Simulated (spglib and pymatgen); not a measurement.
YbCu2 in P6₃/mmc

```cif
data_Cu8Yb4
_chemical_formula_sum 'Yb4 Cu8'
_space_group_name_H-M_alt 'P63/mmc'
_space_group_IT_number 194
_space_group_name_Hall '-P 6c 2c'
_cell_length_a 5.12748
_cell_length_b 5.12748
_cell_length_c 8.44623
_cell_angle_alpha 90.000
_cell_angle_beta 90.000
_cell_angle_gamma 120.000
loop_
_atom_site_label
_atom_site_type_symbol
_atom_site_symmetry_multiplicity
_atom_site_Wyckoff_symbol
_atom_site_fract_x
_atom_site_fract_y
_atom_site_fract_z
_atom_site_occupancy
Yb1 Yb 4 f 0.33333 0.66667 0.06056 1
Cu1 Cu 2 a 0.00000 0.00000 0.00000 1
Cu2 Cu 6 h 0.33390 0.16695 0.25000 1
```

Task: Do the factor-group analysis of the Γ-point phonons.

Result: Point group 6/mmm, 12 atoms in the primitive cell, 36 modes. Γ = 2A1g + A2g + 2B1g + 2E1g + 3E2g + 3A2u + B1u + 3B2u + 4E1u + 3E2u. Acoustic: A2u + E1u. IR active: 2A2u + 3E1u. Raman active: 2A1g + 2E1g + 3E2g. Silent: A2g + 2B1g + B1u + 3B2u + 3E2u. (Labels as in phonopy's character tables, standard setting.)

Task: Can this crystal be polar, piezoelectric or chiral, and how many independent tensor components has it?

Result: 
| Quantity | Result |
|---|---|
| Point group | 6/mmm |
| Centre of inversion | yes |
| Chiral (Sohncke) group | no |
| Spontaneous polarisation | forbidden |
| Dielectric tensor | 2 independent; non-zero ε11, ε22, ε33 |
| Piezoelectric tensor | all zero |
| Elastic tensor | 5 independent; non-zero C11, C12, C13, C22, C23, C33, C44, C55, C66 |

(Cartesian frame: a along x, b in the xy plane; Voigt indices.)

Structure: Materials Project mp-1103426, relaxed with DFT. By spglib and pymatgen, symprec 0.01 Å.
